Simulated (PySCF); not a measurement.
Gas-phase reaction: CH3SiCl3 + 2 C3H8 = (CH3)2SiCl2 + CH3Cl + 2 C2H5

Method: PySCF energies (xtb for GFN2) plus ideal-gas RRHO corrections (1 bar). S°(298 K) at PBE0/def2-TZVP differs from the NASA 1993 table for C2H5 (+9 J/mol/K); whether the harmonic model or the table's entry is off was not settled. † marks an energy on the PBE0/def2-TZVP geometry and frequencies; other levels use their own. CCSD(T) freezes the core. 6-31G* has spherical d functions here. Open shells (unrestricted): C2H5 (multiplicity 2); the rest are closed-shell singlets. GFN2 has no spin-polarisation term. CCSD(T) isn't extrapolated to the basis-set limit. The harmonic model lacks anharmonicity and excited electronic states, which grow with temperature; levels with a mode under 35 cm⁻¹ are left out. Internal rotation in CH3SiCl3, C3H8, (CH3)2SiCl2, C2H5 is treated as a harmonic vibration of one conformer, which makes the entropy rough.

ΔH° and ΔS° at 298 K: CCSD(T)/def2-SVP† 485 kJ, 220 J/K; GFN2-xTB 604 kJ, 227 J/K; HF/6-31G* 345 kJ, 216 J/K; HF/def2-TZVP† 343 kJ, 220 J/K.

**Question.** With the heat capacities included, give log10 K (1 bar) at 500, 600, 1200, 1800, 2000 K from CCSD(T)/def2-SVP†, GFN2-xTB, HF/6-31G*, HF/def2-TZVP†.

**Answer.** 
```tsv
T (K)	CCSD(T)/def2-SVP†	GFN2-xTB	HF/6-31G*	HF/def2-TZVP†
500	-39.0	-51.2	-24.6	-24.3
600	-30.5	-40.6	-18.5	-18.2
1200	-9.2	-14.0	-3.3	-3.1
1800	-2.2	-5.2	1.8	1.9
2000	-0.8	-3.5	2.8	2.9
```
